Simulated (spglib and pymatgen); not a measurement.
```xyz
8
Lattice="3.6148 0.0000 0.0000 -1.8074 3.1305 0.0000 0.0000 0.0000 12.5369" Properties=species:S:1:pos:R:3 pbc="T T T"
K      0.0000     2.0870     9.4027
K      1.8074     1.0435     3.1342
Nd     0.0000     0.0000     0.0000
Nd     0.0000     0.0000     6.2684
O      0.0000     2.0870     5.0614
O      1.8074     1.0435     7.4755
O      1.8074     1.0435    11.3298
O      0.0000     2.0870     1.2071
```

### Question
What is the symmetry of this crystal? Give space group, standard cell and sites.

### Answer
Hexagonal, point group 6/mmm, Pearson symbol hP8; the primitive cell holds 8 atoms. Sites, in one of the equivalent choices of origin:

Space group P6₃/mmc (No. 194); a = 3.6148 Å, b = 3.6148 Å, c = 12.5369 Å, α = 90.00°, β = 90.00°, γ = 120.00°

```tsv
atom	site	symmetry	x	y	z
K	2d	-6m2	0.6667	0.3333	0.2500
Nd	2a	-3m.	0.0000	0.0000	0.0000
O	4f	3m.	0.3333	0.6667	0.0963
```

Structure: Materials Project mp-768864, relaxed with DFT. By spglib and pymatgen, symprec 0.01 Å.
